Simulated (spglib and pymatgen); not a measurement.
Space group P2₁2₁2₁ (No. 19); a = 4.8899 Å, b = 7.1707 Å, c = 8.7336 Å, α = β = γ = 90.00°

```csv
atom,site,symmetry,x,y,z
Y,4a,1,0.0230,0.8771,0.3387
C,4a,1,0.4933,0.0477,0.1735
O,4a,1,0.0330,0.1890,0.3608
O,4a,1,0.4630,0.4474,0.2078
O,4a,1,0.2397,0.0797,0.1316
O,4a,1,0.6863,0.1135,0.0873
```

All O atoms are moved by 0.15 Å along [010], the rest is kept.

Give the symmetry of the changed crystal and its independent sites.

Monoclinic, point group 2 (order 2, from 4), Pearson symbol mP24. Sites in one of the equivalent settings:

Space group P2₁ (No. 4); a = 4.890 Å, b = 7.171 Å, c = 8.734 Å, α = β = γ = 90.00°

```json
[
 {"atom": "Y", "site": "2a", "symmetry": "1", "x": "0.0230", "y": "0.8771", "z": "0.0886"},
 {"atom": "Y", "site": "2a", "symmetry": "1", "x": "0.4770", "y": "0.1229", "z": "0.5886"},
 {"atom": "C", "site": "2a", "symmetry": "1", "x": "0.0067", "y": "0.9523", "z": "0.4235"},
 {"atom": "C", "site": "2a", "symmetry": "1", "x": "0.5067", "y": "0.5477", "z": "0.0765"},
 {"atom": "O", "site": "2a", "symmetry": "1", "x": "0.0330", "y": "0.2099", "z": "0.1108"},
 {"atom": "O", "site": "2a", "symmetry": "1", "x": "0.5330", "y": "0.3319", "z": "0.3892"},
 {"atom": "O", "site": "2a", "symmetry": "1", "x": "0.5370", "y": "0.9683", "z": "0.0422"},
 {"atom": "O", "site": "2a", "symmetry": "1", "x": "0.0370", "y": "0.5736", "z": "0.4578"},
 {"atom": "O", "site": "2a", "symmetry": "1", "x": "0.2397", "y": "0.1006", "z": "0.8816"},
 {"atom": "O", "site": "2a", "symmetry": "1", "x": "0.2603", "y": "0.9413", "z": "0.3816"},
 {"atom": "O", "site": "2a", "symmetry": "1", "x": "0.3137", "y": "0.6344", "z": "0.1626"},
 {"atom": "O", "site": "2a", "symmetry": "1", "x": "0.1863", "y": "0.4074", "z": "0.6626"}
]
```

The structure is the DFT-relaxed one (GGA, GGA+U or r2SCAN) of Materials Project entry mp-726614. (spglib and pymatgen; tolerance 0.01 Å.)
